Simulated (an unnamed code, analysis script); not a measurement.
# EuO: spin spirals and exchange

Wanted: E(q) and the moments of EuO along a path through the zone.

Program: the unnamed code. Level of theory: LDA, PAW set soft_1 (files made for PBE). Results are calculated unless marked as measured.

The experiments to compare with:

For EuO, rock salt (undoped EuO, earlier literature), “Growth of EuO single crystals at reduced temperatures” (2016, arxiv:1611.07465) quotes earlier work: ordering temperature (Curie temperature of pristine EuO) 69 K [literature value quoted for comparison].

## 1. The structure

Symmetry: Fm-3m, No. 225, cubic system. Conventional cell: a = 5.144 Å, b = 5.144 Å, c = 5.144 Å, α = 90.00°, β = 90.00°, γ = 90.00°. Nearest to Eu lie 6 O at 2.57 Å. O has 6 Eu at 2.57 Å nearest. Farther neighbours and most contacts between anions are not listed.

## 2. Starting state

The work starts on two spin channels, which tell the size of the moments.

File input.yaml:

```yaml
crystal:
  lattice:
    - [0.0, 2.57195, 2.57195]
    - [2.57195, 0.0, 2.57195]
    - [2.57195, 2.57195, 0.0]
  atoms:
    - { symbol: Eu, position: [0.0, 0.0, 0.0], spin: 7.0 }
    - { symbol: O, position: [0.5, 0.5, 0.5] }
magnetization:
  spin_polarized: true
kpoints:
  mp_grid: { grid: [10, 10, 10] }
hamiltonian:
  xc: lda
  pseudopotentials: { kind: paw, paw: { folder: soft_1 }, xc_functional: pbe }
scf:
  occupations: { method: fermi_dirac, width: 0.05 }
  max_iter: 120
  convergence: { dr2_threshold: 1.0e-08 }
  lower_state_search: "off"
output:
  write_density: true
  write_potential: true
  elf: true
  volumetric_format: npy
```

Run with:

```console
dft run input.yaml --threads 1 --pin off --max-ram 2048MiB --backend cpu --events-out ev --progress --plain --runs-dir out
```

Numbers of over 12 decimals in the logs are rounded to 6 here.

The program printed:

```text
Engine: dft, aarch64-unknown-linux-gnu
Pseudopotentials: kind: paw
Pseudopotential: Eu, paw, valence charge 17, recommended cutoff 420 eV (normal), soft_1/Eu.paw
Pseudopotential: O, paw, valence charge 6, recommended cutoff 420 eV (normal), soft_1/O.paw
Functional definition: SPW92
  exchange = slater_x
  correlation = pw_c
Crystal: 2 atoms, lattice volume = 34.027 Å³
Basis set: ecut = 420 eV, 645 PW (Γ)
Bands: 19, of which v1, the nominal top of the filled ones, is band 12 counted from 1 (11 counted from 0)
Symmetry: 48 space group operations
Space group: Fm-3m (ITA 225), of the structure as read, at distance tolerance 3.2e-5 Å
Magnetic group: BNS 225.116 (UNI 1618), of the structure as read, at distance tolerance 3.2e-5 Å
k-points: 47 of 1000
Non-local potential: Eu, projectors of the file, l = 0: 3, l = 1: 2, l = 2: 2, l = 3: 3
Non-local potential: O, projectors of the file, l = 0: 2, l = 1: 2, l = 2: 1
PAW form: soft (Blöchl's): semilocal exchange-correlation on the pseudo side does not see the compensation charge
PAW frozen core: Eu, regenerated for the run's functional, and the local potential with it (the file was generated under x = pbe(κ = 0.804, μ = 0.219515), c = pbe(β = 0.066725))
PAW frozen core: O, regenerated for the run's functional, and the local potential with it (the file was generated under x = pbe(κ = 0.804, μ = 0.219515), c = pbe(β = 0.066725))
PAW one-centre angular grid: Eu, 590 points (default); XC on 64 Gauss nodes
PAW one-centre angular grid: O, 110 points (default); XC on 64 Gauss nodes
Initial density: superposition of atomic densities (chi_scale 0.1, normalization cell)
Starting moments: Σ|m| = 7 μB on 1 of 2 sites
Initial wavefunctions: pseudopotential atomic-orbital guess
Functional: x = slater, c = lda
SCF iter   1: F=—  HF=-9123.599009 eV  |F-HF|=—  |Δ(HF+E_count)|=         —  Δρ=2.90e-1 (↑2.90e-1 ↓2.41e-1)  dr2=5.50e0  dr2_m=2.10e1  M=7.000 μB ∫|m|=7.171 μB  β_m=1.00  ethr=3.10e-3  ⟨swp⟩=5.8  Hψ=7796  notcnv=0
preconditioner: auto → Kerker (q_TF=auto, 2.556 Å⁻¹)  [metal: Δε(μ)=0.148 eV  Ē_g=12.426 eV  σ=0.050 eV  W_gap=0.50  n_scr=14 (ndim 8)  ℏωp=29.2 eV  f_vac=0.000  D(μ)=0.62/eV (n_scr^D=0)]
spin=Collinear: Kerker preconditioning applied to the charge; magnetization (m = ρ↑ − ρ↓) channel mixes plain (no charge-response kernel on spin).
SCF iter   2: F=—  HF=-9117.070791 eV  |F-HF|=—  |Δ(HF+E_count)|=    6.53e0  Δρ=4.14e-2 (↑4.14e-2 ↓2.98e-2)  dr2=1.37e0  dr2_m=1.88e-1  M=6.975 μB ∫|m|=7.131 μB  β_m=1.00  ethr=3.10e-3  ⟨swp⟩=2.7  Hψ=5038  notcnv=0  defer=99
SCF iter   3: F=—  HF=-9119.309264 eV  |F-HF|=—  |Δ(HF+E_count)|=    2.24e0  Δρ=1.62e-2 (↑1.60e-2 ↓1.62e-2)  dr2=2.16e-1  dr2_m=2.36e-3  M=6.934 μB ∫|m|=7.104 μB  β_m=0.30  ethr=3.10e-3  ⟨swp⟩=3.0  Hψ=3563  notcnv=0  defer=99
SCF iter   4: F=—  HF=-9122.098167 eV  |F-HF|=—  |Δ(HF+E_count)|=    2.79e0  Δρ=1.22e-2 (↑9.37e-3 ↓1.22e-2)  dr2=1.17e-1  dr2_m=4.60e-3  M=6.943 μB ∫|m|=7.105 μB  β_m=0.30  ethr=9.38e-4  ⟨swp⟩=2.6  Hψ=4146  notcnv=0  defer=99
SCF iter   5: F=—  HF=-9123.690508 eV  |F-HF|=—  |Δ(HF+E_count)|=    1.59e0  Δρ=3.66e-2 (↑3.66e-2 ↓5.91e-3)  dr2=2.76e-1  dr2_m=1.29e-1  M=6.804 μB ∫|m|=6.962 μB  β_m=0.30  ethr=5.10e-4  ⟨swp⟩=3.7  Hψ=4263  notcnv=0  defer=101
SCF iter   6: F=—  HF=-9124.127993 eV  |F-HF|=—  |Δ(HF+E_count)|=   4.37e-1  Δρ=4.59e-3 (↑2.67e-3 ↓4.59e-3)  dr2=5.99e-3  dr2_m=2.41e-3  M=6.928 μB ∫|m|=7.088 μB  β_m=1.00  ethr=5.10e-4  ⟨swp⟩=3.0  Hψ=3981  notcnv=0  defer=97
SCF iter   7: F=—  HF=-9124.377923 eV  |F-HF|=—  |Δ(HF+E_count)|=   2.50e-1  Δρ=1.72e-3 (↑1.72e-3 ↓1.58e-3)  dr2=6.41e-4  dr2_m=5.32e-4  M=6.924 μB ∫|m|=7.087 μB  β_m=0.30  ethr=2.60e-5  ⟨swp⟩=2.4  Hψ=3651  notcnv=0  defer=94
SCF iter   8: F=—  HF=-9124.483420 eV  |F-HF|=—  |Δ(HF+E_count)|=   1.05e-1  Δρ=3.43e-3 (↑3.43e-3 ↓1.14e-3)  dr2=1.57e-3  dr2_m=1.60e-3  M=6.916 μB ∫|m|=7.078 μB  β_m=0.30  ethr=2.79e-6  ⟨swp⟩=2.4  Hψ=3488  notcnv=0  defer=94
SCF iter   9: F=—  HF=-9124.531764 eV  |F-HF|=—  |Δ(HF+E_count)|=   4.83e-2  Δρ=1.74e-3 (↑1.74e-3 ↓9.89e-4)  dr2=1.85e-4  dr2_m=5.76e-4  M=6.921 μB ∫|m|=7.083 μB  β_m=0.30  ethr=2.79e-6  ⟨swp⟩=2.0  Hψ=3212  notcnv=0  defer=94
SCF iter  10: F=—  HF=-9124.556240 eV  |F-HF|=—  |Δ(HF+E_count)|=   2.45e-2  Δρ=1.31e-3 (↑1.31e-3 ↓9.47e-4)  dr2=5.14e-5  dr2_m=3.97e-4  M=6.921 μB ∫|m|=7.083 μB  β_m=0.30  ethr=8.02e-7  ⟨swp⟩=2.1  Hψ=3213  notcnv=0  defer=94
Mixer restart at iter 10: flushing history
spin-set hold released at iteration 10 (site moments contracting): the magnetisation degrees of freedom join the quasi-Newton model from the next iteration; the mixer history was flushed
SCF iter  11: F=—  HF=-9124.568476 eV  |F-HF|=—  |Δ(HF+E_count)|=   1.22e-2  Δρ=8.50e-4 (↑4.04e-4 ↓8.50e-4)  dr2=1.88e-4  dr2_m=7.93e-5  M=6.925 μB ∫|m|=7.087 μB  β_m=0.65  ethr=2.24e-7  ⟨swp⟩=2.3  Hψ=2885  notcnv=0  defer=94
SCF iter  12: F=—  HF=-9124.584949 eV  |F-HF|=—  |Δ(HF+E_count)|=   1.65e-2  Δρ=9.12e-3 (↑9.12e-3 ↓6.39e-4)  dr2=2.22e-2  dr2_m=6.66e-3  M=6.898 μB ∫|m|=7.058 μB  β_m=0.42  ethr=2.24e-7  ⟨swp⟩=3.3  Hψ=4700  notcnv=0  defer=94
SCF iter  13: F=—  HF=-9124.580830 eV  |F-HF|=—  |Δ(HF+E_count)|=   4.12e-3  Δρ=3.86e-4 (↑3.86e-4 ↓2.66e-4)  dr2=3.49e-6  dr2_m=3.29e-5  M=6.925 μB ∫|m|=7.087 μB  β_m=0.71  ethr=2.24e-7  ⟨swp⟩=3.4  Hψ=5220  notcnv=0  defer=92
SCF iter  14: F=—  HF=-9124.580848 eV  |F-HF|=—  |Δ(HF+E_count)|=   1.89e-5  Δρ=3.90e-4 (↑3.90e-4 ↓8.96e-5)  dr2=2.40e-5  dr2_m=1.76e-5  M=6.924 μB ∫|m|=7.087 μB  β_m=0.71  ethr=1.52e-8  ⟨swp⟩=2.1  Hψ=2734  notcnv=0  defer=92
SCF iter  15: F=—  HF=-9124.580847 eV  |F-HF|=—  |Δ(HF+E_count)|=   1.03e-6  Δρ=8.54e-5 (↑8.54e-5 ↓2.18e-5)  dr2=2.66e-6  dr2_m=4.72e-7  M=6.925 μB ∫|m|=7.088 μB  β_m=0.84  ethr=1.52e-8  ⟨swp⟩=2.4  Hψ=2476  notcnv=0  defer=92
SCF iter  16: F=—  HF=-9124.580847 eV  |F-HF|=—  |Δ(HF+E_count)|=   3.69e-7  Δρ=1.46e-5 (↑1.46e-5 ↓8.57e-6)  dr2=1.29e-7  dr2_m=3.62e-9  M=6.925 μB ∫|m|=7.089 μB  β_m=0.69  ethr=1.16e-8  ⟨swp⟩=1.8  Hψ=2437  notcnv=0  defer=92
SCF iter  17: F=—  HF=-9124.580847 eV  |F-HF|=—  |Δ(HF+E_count)|=   2.08e-8  Δρ=7.66e-6 (↑7.66e-6 ↓3.23e-6)  dr2=1.08e-8  dr2_m=6.30e-9  M=6.925 μB ∫|m|=7.089 μB  β_m=0.84  ethr=5.63e-10  ⟨swp⟩=2.1  Hψ=2181  notcnv=0  defer=92
SCF iter  18: F=-9124.580847 eV  HF=-9124.580847 eV  |F-HF|=1.48e-9  |Δ(HF+E_count)|=   4.20e-9  Δρ=3.08e-6 (↑3.08e-6 ↓8.66e-7)  dr2=2.32e-9  dr2_m=8.95e-10  M=6.925 μB ∫|m|=7.089 μB  ethr=4.35e-11  ⟨swp⟩=6.7  Hψ=6429  notcnv=0
SCF 1 converged in 18 iterations: F = -9124.580847 eV  dr2 = 2.32e-9
  greatest PAW one-centre occupation: 0.998 electrons in one spin orbital (limit 2), on the Eu atom at site 0 (counted from 0), in its partial waves of l = 0
SCF converged after 18 iterations
Magnetization: 6.9252 μB (14.9626 up, 8.0374 down)
Absolute magnetization: 7.0885 μB (∫|ρ↑−ρ↓|, with the PAW one-centre terms)
Spin contamination: 0.0137 ħ² per cell (⟨S²⟩ above its minimum at these occupations)
Per-site moments (μB) at R_I (Å): [(6.589396, 1.060929), (-0.063487, 1.060929)]
Free energy (F): -9124.580847 eV
Harris-Foulkes:  -9124.580847 eV  (|F-HF|=1.48e-9)
Internal energy: -9124.566935 eV  (E = F + TS)
E sigma→0 (E₀):  -9124.573891 eV
Entropy (-TS):   -0.013912 eV (-6.956 meV/atom)
Fermi energy:    13.471965 eV
--- Per-component energies (eV) ---
  E_band       = 49.325160
  E_kinetic    = 464.315250
  E_local      = -2089.127376  (includes V_loc(G=0)·N_el)
  E_nonlocal   = 725.638662
  E_hartree    = 801.002604
  E_xc         = -218.695160
  E_vxc        = -265.086813  (∫ρ·V_xc dr)
  E_paw        = -6412.139835  (= ΣΔE_a)
  E_vpaw       = -388.418560  (= ΣTr[D̂ρ^β])
  E_aug_tail   = 0.000777  (compensation charges beyond the density's cutoff)
  E_ewald      = -2396.794917
  E_core_change = 1.233061  (= ΣΔE_core)
  E_smearing   = -0.013912  (= −TS)
  E_closure    = -0.000000  (closes the sum)
  Σ components = -9124.580847   (vs F -9124.580847, Δ=0.00e0)
--- Band table (eV; the first three rows and the last of 94) ---
  k-point 0 ↑: bands = [... 8 lower, 12.8058, 13.1402, 13.2171, 13.2171, 13.2171, 13.5031, 13.5031, 13.5031, ... 3 higher]
  k-point 1 ↑: bands = [... 8 lower, 12.7950, 13.1772, 13.1772, 13.2179, 13.3440, 13.4382, 13.4382, 13.7293, ... 3 higher]
  k-point 2 ↑: bands = [... 8 lower, 12.7863, 13.0976, 13.0976, 13.2201, 13.2643, 13.3204, 13.3204, 14.8594, ... 3 higher]
  k-point 46 ↓: bands = [... 8 lower, 14.7850, 16.3022, 17.4303, 17.4747, 17.5556, 17.6515, 17.6790, 17.9571, ... 3 higher]
```

Wall time 5.3 s (1 thread of Arm Neoverse V2, shared host); peak memory 0.29 GiB.

In the SCF lines HF is the Harris–Foulkes energy and dr2 the Hartree energy of the density residual, in eV; the loop may stop once dr2 is under the threshold and the program's other checks hold. Hψ counts applications of the Hamiltonian.

Spin moment in the atom's sphere by atom:

| atom | spin moment in the atom's sphere (μB) |
| --- | --- |
| Eu1 | 6.59 |
| O2 | -0.06 |

Tables count atoms from 1; parts of the log count from 0.

The run ends ferromagnetic, with a net moment of 6.92 μB a cell. With one Eu atom carrying the moment, parallel order of its images is forced by the cell, not found.

Spin density in the ac plane of the conventional cell at fractional y = 0.000, with atoms of Eu and O within 0.2 Å of it.

Values in e/Å³, 14 rows by 14 columns, each cell a mean:
```
 9  3  0  0  0  0  0  0  0  0  0  0  1  7
 2  1  0  0  0  0  0  0  0  0  0  0  0  1
 0  0  0  0  0  0  0  0  0  0  0  0  0  0
 0  0  0  0  0  0  0  0  0  0  0  0  0  0
 0  0  0  0  0  0  0  0  0  0  0  0  0  0
 0  0  0  0  0  1  3  4  1  0  0  0  0  0
 0  0  0  0  0  2  9 13  4  0  0  0  0  0
 0  0  0  0  0  1  7  9  3  0  0  0  0  0
 0  0  0  0  0  0  1  2  1  0  0  0  0  0
 0  0  0  0  0  0  0  0  0  0  0  0  0  0
 0  0  0  0  0  0  0  0  0  0  0  0  0  0
 0  0  0  0  0  0  0  0  0  0  0  0  0  0
 4  1  0  0  0  0  0  0  0  0  0  0  1  3
13  4  0  0  0  0  0  0  0  0  0  0  2  9
```
Columns run along a (5.1 Å), rows up along c (5.1 Å), edges of the conventional cell, whose origin can differ from the input's. Atoms in or near the plane, at fractional coordinates: Eu at (0.00, 0.00), Eu at (0.50, 0.50), O at (0.50, 0.00), O at (0.00, 0.50).

Valence density in the ac plane of the conventional cell at fractional y = 0.000, with atoms of Eu and O within 0.2 Å of it. It is the smooth field of the valence electrons, not physical close to the nuclei.

Values in e/Å³, 14 rows by 14 columns, each cell a mean:
```
11  5  1  0  0  1  4  6  3  1  0  1  3  9
 4  2  1  0  0  1  1  2  1  0  0  0  1  3
 1  1  0  0  0  0  0  0  0  0  0  0  0  1
 0  0  0  0  0  0  0  0  0  0  0  0  0  0
 1  0  0  0  0  1  1  2  1  0  0  0  0  1
 3  2  0  0  1  2  5  7  3  1  0  0  1  3
 7  3  1  0  1  4 11 15  7  2  0  0  2  6
 6  3  1  0  1  3  9 11  5  1  0  0  1  4
 2  1  0  0  0  1  3  4  2  1  0  0  1  1
 0  0  0  0  0  0  1  1  1  0  0  0  0  0
 0  0  0  0  0  0  0  0  0  0  0  0  0  0
 2  1  0  0  0  0  1  1  0  0  0  0  1  1
 7  3  1  0  0  1  3  3  2  0  0  1  2  5
15  7  2  0  0  2  6  7  3  1  0  1  4 11
```
Columns run along a (5.1 Å), rows up along c (5.1 Å), edges of the conventional cell, whose origin can differ from the input's. Atoms in or near the plane, at fractional coordinates: Eu at (0.00, 0.00), Eu at (0.50, 0.50), O at (0.50, 0.00), O at (0.00, 0.50).

ELF in the ac plane of the conventional cell at fractional y = 0.000, with atoms of Eu and O within 0.2 Å of it. It is the smooth field of the valence electrons, not physical close to the nuclei.

Values, 14 rows by 14 columns, each cell a mean:
```
0.35 0.67 0.63 0.20 0.38 0.77 0.69 0.62 0.78 0.61 0.17 0.44 0.71 0.47
0.71 0.70 0.46 0.13 0.29 0.65 0.77 0.78 0.73 0.47 0.13 0.30 0.63 0.71
0.47 0.37 0.17 0.07 0.14 0.29 0.38 0.40 0.34 0.20 0.08 0.11 0.30 0.44
0.18 0.15 0.10 0.06 0.07 0.13 0.20 0.22 0.17 0.09 0.05 0.08 0.13 0.17
0.63 0.55 0.34 0.10 0.17 0.46 0.63 0.65 0.56 0.31 0.09 0.20 0.47 0.61
0.76 0.78 0.55 0.15 0.37 0.70 0.67 0.60 0.71 0.56 0.17 0.34 0.73 0.78
0.49 0.76 0.63 0.18 0.47 0.71 0.35 0.17 0.60 0.65 0.22 0.40 0.78 0.62
0.62 0.78 0.61 0.17 0.44 0.71 0.47 0.35 0.67 0.63 0.20 0.38 0.77 0.69
0.78 0.73 0.47 0.13 0.30 0.63 0.71 0.71 0.70 0.46 0.13 0.29 0.65 0.77
0.40 0.34 0.20 0.08 0.11 0.30 0.44 0.47 0.37 0.17 0.07 0.14 0.29 0.38
0.22 0.17 0.09 0.05 0.08 0.13 0.17 0.18 0.15 0.10 0.06 0.07 0.13 0.20
0.65 0.56 0.31 0.09 0.20 0.47 0.61 0.63 0.55 0.34 0.10 0.17 0.46 0.63
0.60 0.71 0.56 0.17 0.34 0.73 0.78 0.76 0.78 0.55 0.15 0.37 0.70 0.67
0.17 0.60 0.65 0.22 0.40 0.78 0.62 0.49 0.76 0.63 0.18 0.47 0.71 0.35
```
Columns run along a (5.1 Å), rows up along c (5.1 Å), edges of the conventional cell, whose origin can differ from the input's. Atoms in or near the plane, at fractional coordinates: Eu at (0.00, 0.00), Eu at (0.50, 0.50), O at (0.50, 0.00), O at (0.00, 0.50).

## 3. Mesh refined

Levels at the Fermi energy are partly filled, so moments and energy differences can hang on the k-mesh, and the state is solved again on a denser one.

input.yaml, the sections that differ from step 2:

```yaml
crystal:
  lattice:
    - [0.0, 2.57195, 2.57195]
    - [2.57195, 0.0, 2.57195]
    - [2.57195, 2.57195, 0.0]
  atoms:
    - { symbol: Eu, position: [0.0, 0.0, 0.0], spin: 6.59 }
    - { symbol: O, position: [0.5, 0.5, 0.5] }
kpoints:
  mp_grid: { grid: [13, 13, 13] }
basis:
  ecutwfc: 420.0
checkpoint:
  read: start
  write: ck
  compress: false
  write_wavefunctions: false
  write_every: 100000
# magnetization, hamiltonian, scf: as in step 2
# output: removed
```

Run with:

```console
dft run input.yaml --threads 4 --pin off --max-ram 8192MiB --backend cpu --events-out ev --progress --plain --runs-dir out
```

The program printed:

```text
[...]
SCF converged after 4 iterations
Magnetization: 6.9264 μB (14.9632 up, 8.0368 down)
Absolute magnetization: 7.0894 μB (∫|ρ↑−ρ↓|, with the PAW one-centre terms)
[...]
Per-site moments (μB) at R_I (Å): [(6.589467, 1.060929), (-0.063289, 1.060929)]
Free energy (F): -9124.581063 eV
[...]
Internal energy: -9124.567195 eV  (E = F + TS)
E sigma→0 (E₀):  -9124.574129 eV
Entropy (-TS):   -0.013868 eV (-6.934 meV/atom)
Fermi energy:    13.471050 eV
[...]
```

Wall time 1.1 s (4 threads); peak memory 0.34 GiB.

Spin moment in the atom's sphere by atom:

| atom | spin moment in the atom's sphere (μB) |
| --- | --- |
| Eu1 | 6.59 |
| O2 | -0.06 |

The run ends ferromagnetic, with a net moment of 6.93 μB a cell, against 6.92 μB on the first mesh.

Each spiral starts from these moments, tilted 90° from the rotation axis z (a flat spiral); sizes are free, while the program holds flat spirals in their plane. Spin–orbit coupling is switched off, so the energy does not depend on how the axis lies in the crystal. The folder named start holds the saved collinear state, from which each run begins.

The runs on spinors take the mesh 12×12×12.

[end of part 1 of 2]

[Logs and program files are shortened in this print: banners, set-up blocks, solver, clock and traceback lines can be left out without a mark of their own.]

[Logs are printed without paths, hosts, clocks, repeated set-up lines and the standing remarks that a program may print on its own settings, such as how far it seeks lower states.]

[Hosts, paths, dates, database ids (printed as entryN), source tags and the programs' standing remarks are cut or masked in the printed files.]
